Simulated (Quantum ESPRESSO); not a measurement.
Quick settings and what they miss: HfGeS (P1, 6 atoms in the cell)

Self-consistent single point.

```
HfGeS
1.0
    3.61295     0.00000     0.00000
    0.00000     3.61295     0.00000
    0.00000     0.00000     7.93376
Hf Ge S
2 2 2
Direct
  0.99801   0.48759   0.72887
  0.49918   0.99415   0.27772
  0.50282   0.49434   0.99865
  0.99144   0.00487   0.00539
  0.00521   0.50994   0.38022
  0.50334   0.00911   0.60914
```

Method of the run: LDA (PZ), PSlibrary PAW (LDA) pseudopotentials (plane waves; Quantum ESPRESSO 7.5).

Base settings: ecutwfc = 55 Ry; ecutrho = 330 Ry; occupations = smearing; smearing = cold; degauss = 0.0099958 Ry; K_POINTS = automatic 6 6 3 0 0 0; conv_thr = 1e-11 Ry; mixing_beta = 0.7.

Tight run (finer mesh or higher cutoff; not a proven limit): ecutwfc: 55 Ry → 77 Ry; ecutrho: 330 Ry → 462 Ry; conv_thr: 1e-11 Ry → 7.3e-11 Ry; K_POINTS: automatic 6 6 3 0 0 0 → automatic 9 9 5 0 0 0. It gave Fermi level (on the code's own zero) 12.56 eV; pressure -6.35 GPa; largest force (vector length) 0.991 eV/Å.

Quick runs, as changes from the base:
- A: the base itself
- B: ecutwfc: 55 Ry → 33 Ry; ecutrho: 330 Ry → 198 Ry; conv_thr: 1e-11 Ry → 7.3e-06 Ry; pseudopotentials: {Hf: Hf.pz-spn-kjpaw_psl.1.0.0.UPF, Ge: Ge.pz-n-kjpaw_psl.1.0.0.UPF, S: S.pz-n-kjpaw_psl.1.0.0.UPF} → {Hf: Hf.pbe-spn-kjpaw_psl.1.0.0.UPF, Ge: Ge.pbe-n-kjpaw_psl.1.0.0.UPF, S: S.pbe-n-kjpaw_psl.1.0.0.UPF}; K_POINTS: automatic 6 6 3 0 0 0 → automatic 3 3 3 0 0 0; input_dft: default → pbesol [PBEsol]
- C: conv_thr: 1e-11 Ry → 7.3e-05 Ry; K_POINTS: automatic 6 6 3 0 0 0 → automatic 4 4 4 0 0 0
- D: ecutwfc: 55 Ry → 44 Ry; ecutrho: 330 Ry → 264 Ry; conv_thr: 1e-11 Ry → 7.3e-06 Ry; K_POINTS: automatic 6 6 3 0 0 0 → automatic 2 2 2 1 1 1
- E: ecutwfc: 55 Ry → 33 Ry; ecutrho: 330 Ry → 198 Ry; pseudopotentials: {Hf: Hf.pz-spn-kjpaw_psl.1.0.0.UPF, Ge: Ge.pz-n-kjpaw_psl.1.0.0.UPF, S: S.pz-n-kjpaw_psl.1.0.0.UPF} → {Hf: Hf.pbe-spn-kjpaw_psl.1.0.0.UPF, Ge: Ge.pbe-n-kjpaw_psl.1.0.0.UPF, S: S.pbe-n-kjpaw_psl.1.0.0.UPF}; K_POINTS: automatic 6 6 3 0 0 0 → automatic 6 6 6 0 0 0; input_dft: default → pbesol [PBEsol]

Dashes: energy of B, E, another energy zero; pressure of B, C, D, not trusted under this conv_thr with d or f elements; time of B, D, under 30 s.

† marks runs with another functional, U, potentials or spin treatment: their distance from the tight run is not a convergence error alone.

The count of work is k-points × plane waves × bands × iterations; it is no time. Core times come from one kind of shared machine and are given to one figure; runs under 30 s give none.

The starting cell comes from a database of computed structures (which also holds hypothetical and non-ambient phases and stackings), without a prior relaxation at this level. Its atoms were displaced at random from the sites of space group no. 129. In the base run, with a pressure of about -6 GPa the cell is away from its equilibrium volume at this level. In the base run, forces exceed 1 eV/Å.

```csv
run,energy less tight (meV/atom),pressure less tight (GPa),largest miss in a force vector (eV/Å),count of work / tight,core time / tight (rough)
A,1.3,0.01,0.054,0.18,0.2
B†,–,–,0.336,0.0097,–
C,7.1,–,0.131,0.054,0.07
D,-109.6,–,0.861,0.0047,–
E†,–,0.98,0.050,0.16,0.1
```

Among the runs at the tight run's level, the energy misses run from 1.3 to 109.6 meV/atom.

Left out of this page: 1 run of the series outside the window shown, repeating another row's setting, or not comparable.
